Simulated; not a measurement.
Consider Si3N4 (I-43d).

The structure is cubic, space group I-43d (No. 220). The conventional cell has a = 6.475 Å, b = 6.475 Å, c = 6.475 Å, α = 90.00°, β = 90.00°, γ = 90.00°. Nearest to Si lie 4 N at 1.75 Å. Nearest to N lie 3 Si at 1.75 Å. Farther neighbours and most contacts between anions are not listed.

```xyz
14
Lattice="-3.2374 3.2374 3.2374 3.2374 -3.2374 3.2374 3.2374 3.2374 -3.2374" Properties=species:S:1:pos:R:3 pbc="T T T"
Si    2.4280    3.2374   -1.6187
Si   -1.6187    2.4280    3.2374
Si    0.8093    3.2374    1.6187
Si    1.6187    0.8093    3.2373
Si    3.2374   -1.6187    2.4280
Si    3.2374    1.6187    0.8093
N     1.8220    1.8220    1.8220
N     0.2033   -0.2033    3.0340
N     1.4154    4.6527   -1.4154
N     3.0340    0.2033   -0.2033
N    -1.4154    1.4154    4.6527
N     0.2033    0.2033    0.2033
N     4.6527   -1.4154    1.4154
N    -0.2033    3.0340    0.2033
```

The cell and positions come from the Crystallography Open Database and are kept as given unless a step says otherwise. This is not the form that Si3N4 usually takes at ambient conditions. PAW set soft_2, made with PBE.

Gaps computed with an electronic-structure code without a self-energy: LDA 3.92 eV, r2SCAN 4.67 eV, HSE06 5.47 eV and PBE0 6.23 eV. The mean ε∞ by LDA perturbation theory is 4.72.

Question: Estimate the G0W0@LDA gap with 4×4×4 mesh, 623 empty bands, screening to 160 eV, default PAW files.

About 5.57 eV: on its mesh the run moves the gap from 3.95 eV by +1.65 eV, and the mesh misses the edges by 0.03 eV. Among the scalar-relativistic levels given, HSE06 is nearest (−0.10 eV). One-shot corrections scale roughly with one over ε∞, here 0.21. Bands and cutoff are finite, so the gap is not at the basis limit. The miss can reach some tenths of an eV and take either sign; the mesh is an error of its own.

Measured cost of this study's runs, whether or not they are used above (Si3N4, 14 atoms), all on 1 × NVIDIA H100 80GB HBM3 (shared by up to 6 runs) with 3 threads of AMD EPYC 7R13 (Zen 3), shared host:

| run | level | k-mesh | cutoff | empty bands | screening cutoff | frequencies | wall time |
| --- | --- | --- | --- | --- | --- | --- | --- |
| SCF and bands | LDA | 6×6×6 | 420 eV | – | – | – | 13 s |
| G0W0 | LDA | 4×4×4 | 420 eV | 623 | 160 eV | contour deformation | 41 s |
| SCF and bands | HSE06 | 4×4×4 | 420 eV | – | – | – | 33 s |
| SCF and bands | r2SCAN | 6×6×6 | 500 eV | – | – | – | 7.2 s |
| dielectric response | LDA | 6×6×6 | 420 eV | – | – | – | 26 s |
| SCF and bands | PBE0 | 4×4×4 | 420 eV | – | – | – | 24 s |

[Paths, hosts, dates, memory and timing lines, banners, echoed tables and standing remarks are left out of the program output.]

[Logs are printed without paths, hosts, clocks, repeated set-up lines and the standing remarks that a program may print on its own settings, such as how far it seeks lower states.]

[Runs of the session that timed out or met a known fault of the program may be left out.]

[Cells called generated may have been cut or substituted from an entry of the Crystallography Open Database or the Materials Project.]

[Hosts, paths, dates, database ids (printed as entryN), source tags and the programs' standing remarks are cut or masked in the printed files.]
